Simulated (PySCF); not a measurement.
Gas-phase reaction: N2 + 2 CH4 ⇌ 2 HCN + 6 H

Computed with PySCF and rigid-rotor harmonic-oscillator thermochemistry at 1 bar. Table values come from the NASA 1993 polynomials. † marks an energy on the PBE0/def2-TZVP geometry and frequencies; other levels use their own. MP2 and CCSD(T) freeze the core. 6-31G* has spherical d functions here. Open shells (unrestricted): H (multiplicity 2); the rest are closed-shell singlets. For this reaction the table lies outside the span of B3LYP, CCSD(T), M06-2X, MP2, PBE0, r2SCAN, ωB97M-V, ωB97X-V in their largest bases here; which side is off was not settled. MP2 isn't extrapolated to the basis-set limit; its ΔH°(298 K) is 1585.7 kJ in def2-SVP and 1635.1 kJ in def2-TZVPP. CCSD(T) isn't extrapolated to the basis-set limit; its ΔH°(298 K) is 1656.0 kJ in def2-SVP and 1703.0 kJ in def2-TZVPP. The harmonic model lacks anharmonicity and excited electronic states, which grow with temperature; levels with a mode under 35 cm⁻¹ are left out.

```csv
level,"ΔH°(298 K), kJ",minus table,"ΔG°(1200 K), kJ"
table,1727.2,-,1031.1
BLYP/def2-TZVP†,1673.7,-53.5,978.3
CCSD(T)/def2-SVP†,1656.0,-71.2,960.6
HF/6-31G*,1414.6,-312.6,718.5
HF/def2-TZVP†,1418.5,-308.7,723.1
M06-2X/def2-TZVP†,1698.6,-28.6,1003.2
MP2/def2-SVP†,1585.7,-141.5,890.3
PBE/def2-SVP,1663.5,-63.7,969.0
PBE/def2-TZVP†,1665.1,-62.1,969.7
PBE0/def2-SVP†,1692.1,-35.1,996.7
r2SCAN/def2-TZVP†,1708.8,-18.4,1013.3
LDA/def2-TZVP†,1828.5,101.3,1133.1
```
